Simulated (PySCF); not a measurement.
Gas-phase reaction: 3 (CH₃)₃SiF = SiHF₃ + 2 CH₃SiH₃ + 2 C₃H₇ (i-propyl) + C

Computed with PySCF and rigid-rotor harmonic-oscillator thermochemistry at 1 bar. † marks an energy on the PBE0/def2-TZVP geometry and frequencies; other levels use their own. MP2 and CCSD(T) freeze the core. 6-31G* has spherical d functions here. Open shells (unrestricted): C₃H₇ (i-propyl) (multiplicity 2), C (multiplicity 3, electronic degeneracy 9); the rest are closed-shell singlets. Spin-orbit splitting is ignored; it lowers the true energy and changes the entropy of C. B3LYP is the form with VWN-RPA correlation. MP2 isn't extrapolated to the basis-set limit; its ΔH°(298 K) is 1308.4 kJ in def2-SVP and 1377.8 kJ in def2-TZVPP. CCSD(T) isn't extrapolated to the basis-set limit. The harmonic model lacks anharmonicity and excited electronic states, which grow with temperature; levels with a mode under 35 cm⁻¹ are left out. Internal rotation in (CH₃)₃SiF, CH₃SiH₃, C₃H₇ (i-propyl) is treated as a harmonic vibration of one conformer, which makes the entropy rough.

ΔH° and ΔS° at 298 K: B3LYP/def2-TZVP† 1263 kJ, 477 J/K; BLYP/def2-TZVP† 1241 kJ, 477 J/K; CCSD(T)/def2-SVP† 1238 kJ, 477 J/K; HF/6-31G* 970 kJ, 474 J/K; MP2/def2-SVP† 1308 kJ, 477 J/K; MP2/def2-TZVPP† 1378 kJ, 477 J/K.

Task: With the heat capacities included, give log10 K (1 bar) at 600, 800, 1600, 1800, 2000 K from B3LYP/def2-TZVP†, BLYP/def2-TZVP†, CCSD(T)/def2-SVP†, HF/6-31G*, MP2/def2-SVP†, MP2/def2-TZVPP†.

Result: 
| T (K) | B3LYP/def2-TZVP† | BLYP/def2-TZVP† | CCSD(T)/def2-SVP† | HF/6-31G* | MP2/def2-SVP† | MP2/def2-TZVPP† |
|---|---|---|---|---|---|---|
| 600 | -85.3 | -83.4 | -83.2 | -60.0 | -89.3 | -95.3 |
| 800 | -58.1 | -56.6 | -56.4 | -39.1 | -61.0 | -65.5 |
| 1600 | -17.5 | -16.7 | -16.7 | -8.0 | -18.9 | -21.2 |
| 1800 | -13.0 | -12.4 | -12.3 | -4.6 | -14.3 | -16.3 |
| 2000 | -9.4 | -8.9 | -8.8 | -1.9 | -10.6 | -12.4 |
